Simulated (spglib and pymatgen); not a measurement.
## Tm₂Fe₂Si₂C in C2/m

```cif
data_C2Fe4Si4Tm4
_chemical_formula_sum 'Tm4 Fe4 Si4 C2'
_space_group_name_H-M_alt 'C2/m'
_space_group_IT_number 12
_space_group_name_Hall '-C 2y'
_cell_length_a 10.46986
_cell_length_b 3.89066
_cell_length_c 6.64215
_cell_angle_alpha 90.000
_cell_angle_beta 129.376
_cell_angle_gamma 90.000
loop_
_space_group_symop_operation_xyz
  'x, y, z'
  '-x, -y, -z'
  '-x, y, -z'
  'x, -y, z'
  'x+1/2, y+1/2, z'
  '-x+1/2, -y+1/2, -z'
  '-x+1/2, y+1/2, -z'
  'x+1/2, -y+1/2, z'
loop_
_atom_site_label
_atom_site_type_symbol
_atom_site_symmetry_multiplicity
_atom_site_Wyckoff_symbol
_atom_site_fract_x
_atom_site_fract_y
_atom_site_fract_z
_atom_site_occupancy
Tm1 Tm 4 i 0.05903 0.50000 0.29238 1
Fe1 Fe 4 i 0.20245 0.00000 0.09784 1
Si1 Si 4 i 0.15890 0.00000 0.71088 1
C1 C 2 a 0.00000 0.00000 0.00000 1
```

Question: Do the factor-group analysis of the Γ-point phonons.

Answer: Point group 2/m, 7 atoms in the primitive cell, 21 modes. Γ = 6Ag + 3Bg + 4Au + 8Bu. Acoustic: Au + 2Bu. IR active: 3Au + 6Bu. Raman active: 6Ag + 3Bg. Silent: none. (Labels as in phonopy's character tables, standard setting.)

Coordinates from mp-9211 of the Materials Project (computed, not measured). Analysis: spglib and pymatgen, 0.01 Å.
